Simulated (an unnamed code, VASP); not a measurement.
**SnTe2: VASP beside the unnamed code**

Aim: how closely do two programs agree when they are given the same cell, functional and k mesh? The cell is taken from a series of runs on this material, whose earlier steps may have relaxed, scaled, displaced or heated it; both programs get it as it stands.

Method: plane waves, with VASP 6.6.1 beside it; PBE, in the unnamed code.

**1. Starting point**

The cell holds 3 atoms: 1 Sn and 2 Te. Its edges and angles: a = 3.916 Å, b = 3.831 Å, c = 32.411 Å, α = 90.0°, β = 90.0°, γ = 120.7°. Vacuum lies along c.

As a file:

```cif
data_structure
_symmetry_space_group_name_H-M 'P 1'
_symmetry_Int_Tables_number 1
_cell_length_a 3.9162
_cell_length_b 3.8310
_cell_length_c 32.4110
_cell_angle_alpha 90.000
_cell_angle_beta 90.000
_cell_angle_gamma 120.739
_cell_volume 417.95
loop_
_atom_site_label
_atom_site_type_symbol
_atom_site_fract_x
_atom_site_fract_y
_atom_site_fract_z
_atom_site_occupancy
Sn1 Sn 0.32991 0.65981 0.30854 1
Te2 Te 0.66838 0.33676 0.37394 1
Te3 Te 0.66838 0.33676 0.24313 1
```

**2. The unnamed code: zone-centre phonons, PBE**

The unnamed code runs on its PAW soft_1 files.

Second derivatives magnify differences that forces hide, and they need a tight electronic threshold.

Input file input.yaml:

```yaml
crystal:
  lattice:
    - [3.9162479202, 0.0, 0.0]
    - [-1.9581239601, 3.2927865887, 0.0]
    - [0.0, 0.0, 32.41096548]
  atoms:
    - { symbol: Sn, position: [0.3299053931, 0.6598107861, 0.3085375537] }
    - { symbol: Te, position: [0.6683806368, 0.3367612736, 0.3739428566] }
    - { symbol: Te, position: [0.6683806368, 0.3367612736, 0.2431322508] }
  periodic: [true, true, false]
kpoints:
  mp_grid: { grid: [12, 12, 1] }
hamiltonian:
  xc: pbe
  pseudopotentials: { kind: paw, paw: { folder: soft_1 } }
scf:
  occupations: { method: methfessel_paxton, width: 0.2 }
output:
  eigenvalues: true
phonons:
  method: dfpt
```

The run is started by

```console
> dft run input.yaml --threads 4 --pin off --max-ram 16384MiB --backend cpu --events-out ev --progress --plain --runs-dir out
```

Numbers of over 12 decimals in the logs are rounded to 6 here.

Output:

```text
Warning: crystal.symmetry: narrowed to the stabiliser of the run's FFT grids — unitary ops 4 → 2. A phonons.method: dfpt run fills in the rows of the dynamical matrix that it does not solve by its symmetry operations, which is exact only for operations that map its FFT grids onto themselves: filled in by any other, the frequencies could depend on the order in which like atoms are typed, or, by more than the grids' own error, on where the crystal sits among the grids' points. Excluded: 2 operations. The run can therefore solve more perturbations, solve them on more k-points, or both, and cost more. [rest of the remark cut]
Engine: dft, aarch64-unknown-linux-gnu
Pseudopotentials: kind: paw
Pseudopotential: Sn, paw, valence charge 14, recommended cutoff 420 eV (normal), soft_1/Sn.paw
Pseudopotential: Te, paw, valence charge 16, recommended cutoff 420 eV (normal), soft_1/Te.paw
Functional definition: PBE
  parameter kappa = 0.804
  parameter beta = 0.066725
  exchange = pbe_x(kappa = kappa, mu = beta*pi^2/3)
  correlation = pbe_c(beta = beta)
Crystal: 3 atoms, lattice volume = 417.951 Å³
Basis set: ecut = 420 eV, 8221 PW (Γ), exchange–correlation on 54×54×450 points (8 copies of the dense FFT grid, shifted against one another)
Bands: 28, of which v1, the nominal top of the filled ones, is band 23 counted from 1 (22 counted from 0)
Symmetry: 4 space group operations
k-points: 43 of 144 (irreducible under 2 space group operations, time reversal used)
Non-local potential: Sn, projectors of the file, l = 0: 2, l = 1: 2, l = 2: 2, l = 3: 1
Non-local potential: Te, projectors of the file, l = 0: 2, l = 1: 2, l = 2: 2, l = 3: 1
PAW form: soft (Blöchl's): semilocal exchange-correlation on the pseudo side does not see the compensation charge
PAW one-centre angular grid: Sn, 590 points (default); XC on 64 Gauss nodes
PAW one-centre angular grid: Te, 590 points (default); XC on 64 Gauss nodes
Initial density: superposition of atomic densities (neutral atoms: chi_scale 0, normalization atom)
Initial wavefunctions: pseudopotential atomic-orbital guess
Functional: x = pbe(κ = 0.804, μ = 0.219515), c = pbe(β = 0.066725)
iter 1 solved again at ethr=4.85e-4 eV; its pass at ethr=3.10e-3 eV (dr2=2.23e-1 eV) is discarded
SCF iter   1: F=—  HF=-19984.113438 eV  |F-HF|=—  |Δ(HF+E_count)|=         —  Δρ=6.19e-3  dr2=2.27e-1  ethr=4.85e-4  ⟨swp⟩=2.0  Hψ=10126  notcnv=0
preconditioner: auto → LDOS  [metal: Δε(μ)=0.012 eV  Ē_g=8.013 eV  σ=0.200 eV  W_gap=0.05  n_scr=30 (ndim 8)  ℏωp=7.3 eV  f_vac=0.736  D(μ)=2.56/eV (n_scr^D=10)  β→1.0]
SCF iter   2: F=—  HF=-19984.062136 eV  |F-HF|=—  |Δ(HF+E_count)|=   5.13e-2  S|Δr|=    0.00e0  Δρ=2.16e-3  dr2=2.58e-2  ethr=4.85e-4  ⟨swp⟩=3.2  Hψ=2392  notcnv=0
SCF iter   3: F=—  HF=-19984.066866 eV  |F-HF|=—  |Δ(HF+E_count)|=   4.73e-3  S|Δr|=    0.00e0  Δρ=1.14e-3  dr2=1.10e-2  ethr=5.61e-5  ⟨swp⟩=2.6  Hψ=2519  notcnv=0
SCF iter   4: F=—  HF=-19984.063471 eV  |F-HF|=—  |Δ(HF+E_count)|=   3.39e-3  S|Δr|=    0.00e0  Δρ=1.97e-4  dr2=1.50e-4  ethr=2.39e-5  ⟨swp⟩=3.3  Hψ=2648  notcnv=0  defer=5
SCF iter   5: F=—  HF=-19984.063533 eV  |F-HF|=—  |Δ(HF+E_count)|=   6.11e-5  S|Δr|=    0.00e0  Δρ=3.74e-5  dr2=7.55e-6  ethr=3.27e-7  ⟨swp⟩=3.4  Hψ=2636  notcnv=0  defer=5
SCF iter   6: F=—  HF=-19984.063536 eV  |F-HF|=—  |Δ(HF+E_count)|=   3.90e-6  S|Δr|=    0.00e0  Δρ=1.10e-5  dr2=5.52e-7  ethr=1.64e-8  ⟨swp⟩=3.8  Hψ=2851  notcnv=0  defer=5
SCF iter   7: F=—  HF=-19984.063531 eV  |F-HF|=—  |Δ(HF+E_count)|=   5.53e-6  S|Δr|=    0.00e0  Δρ=2.37e-6  dr2=2.04e-8  ethr=1.20e-9  ⟨swp⟩=2.7  Hψ=1957  notcnv=0  defer=5
SCF iter   8: F=—  HF=-19984.063531 eV  |F-HF|=—  |Δ(HF+E_count)|=   1.26e-7  S|Δr|=    0.00e0  Δρ=5.65e-7  dr2=1.34e-9  ethr=4.43e-11  ⟨swp⟩=3.1  Hψ=2121  notcnv=0  defer=5
SCF iter   9: F=—  HF=-19984.063531 eV  |F-HF|=—  |Δ(HF+E_count)|=   5.56e-9  S|Δr|=    0.00e0  Δρ=1.98e-7  dr2=1.54e-10  ethr=2.92e-12  ⟨swp⟩=3.4  Hψ=2538  notcnv=0  defer=4
SCF iter  10: F=-19984.063531 eV  HF=-19984.063531 eV  |F-HF|=1.86e-10  |Δ(HF+E_count)|=   1.44e-9  S|Δr|=    0.00e0  Δρ=3.86e-8  dr2=6.26e-12  ethr=1.00e-12  ⟨swp⟩=14.9  Hψ=9862  notcnv=0
SCF 1 converged in 10 iterations: F = -19984.063531 eV  dr2 = 6.26e-12
  greatest PAW one-centre occupation: 0.998 electrons in one spin orbital (limit 2), on the Te atom at site 1 (counted from 0), in its partial waves of l = 2
DFPT response loops at Γ: preconditioner auto → none (partly filled bands, converged f_vac=0.740); β = 0.50; Broyden in place of MSR1
SCF converged after 10 iterations
Stability not checked: this state was not tested for a lower state beside it, because cold or Methfessel-Paxton smearing, or corrected tetrahedra, fill the levels in a way that the test cannot read (fill_not_monotonic; see scf.lower_state_search)
Free energy (F): -19984.063531 eV
Harris-Foulkes:  -19984.063531 eV  (|F-HF|=1.86e-10)
Internal energy: -19984.064183 eV  (E = F + TS)
E sigma→0 (E₀):  -19984.063694 eV
Entropy (-TS):   0.000652 eV (0.217 meV/atom)
Fermi energy:    -5.177188 eV
--- Per-component energies (eV) ---
  E_band       = -1251.586216
  E_kinetic    = 508.679915
  E_local      = -93169.530308  (includes V_loc(G=0)·N_el)
  E_nonlocal   = 275.095321
  E_hartree    = 46263.241845
  E_xc         = -369.200553
  E_vxc        = -281.730024  (∫ρ·V_xc dr)
  E_paw        = -13709.051257  (= ΣΔE_a)
  E_vpaw       = -1110.585457  (= ΣTr[D̂ρ^β])
  E_aug_tail   = 0.000467  (compensation charges beyond the density's cutoff)
  E_ewald      = 40216.700386
  E_smearing   = 0.000652  (= −TS)
  E_closure    = 0.000000  (closes the sum)
  Σ components = -19984.063531   (vs F -19984.063531, Δ=0.00e0)
--- Band table (eV; the first three rows and the last of 43) ---
  k-point 0: bands = [... 19 lower, -4.7574, -4.5199, -4.4728, -4.2079, -4.0350, -1.2071 (-1.2071°), -1.1993 (-1.1994°), -1.0369, ... 1 higher]
  k-point 1: bands = [... 19 lower, -5.4082, -4.9384, -4.5918, -4.3138, -4.0342, -1.4947 (-1.4947°), -1.1070 (-1.1070°), -0.9232, ... 1 higher]
  k-point 2: bands = [... 19 lower, -6.5679, -5.6726, -5.3540, -4.5787, -4.0195, -2.2095, -0.9891 (-0.9891°), -0.6200, ... 1 higher]
  k-point 42: bands = [... 19 lower, -8.2300, -8.1171, -6.7550, -5.9448, -5.1740, -3.2790, -1.1254, -1.0084, ... 1 higher]
  ° read free of the cell's end (the report's vacuum.weakly_bound_levels)
--- Phonons (Γ-DFPT): 9 representative perturbations + reference, on 43 of 144 k-points (Σ response iterations 35) ---
  ASR residual: 2.449e-4 → 0.000e0 eV/Å²; symmetrization residual: 5.235e-5 eV/Å²
  The last average, over the group as it would stand without the narrowing to the FFT grids, took up to 7.030e-6 eV/Å² of the zone centre's force constants
  ASR residual per site (eV/Å²): 2.45e-4 2.40e-5 2.83e-5
  Γ frequencies (cm⁻¹): 0.00 0.00 0.00 49.41 51.43 82.08 83.30 88.31 95.44
  non-analytic LO–TO correction: not included (Born effective charges unavailable; polar crystals: no LO–TO splitting at Γ)
```

The job ended after 2.6 min (4 threads of Arm Neoverse V1, shared host; peak memory 1.9 GiB).

Reading the cycles: dr2 is the Hartree energy of the density residual (eV), the measure of convergence; HF is the Harris–Foulkes estimate of the energy, which meets the free energy F at convergence.

(Part 1 of 2 ends here.)

[Lines on the potential files, build, host, timing and source positions are cut from VASP's logs without a mark.]

[Logs are printed without paths, hosts, clocks, repeated set-up lines and the standing remarks that a program may print on its own settings, such as how far it seeks lower states.]

[Hosts, paths, dates, database ids (printed as entryN), source tags and the programs' standing remarks are cut or masked in the printed files.]

[VASP runs that did not converge can be left out without a line of their own.]
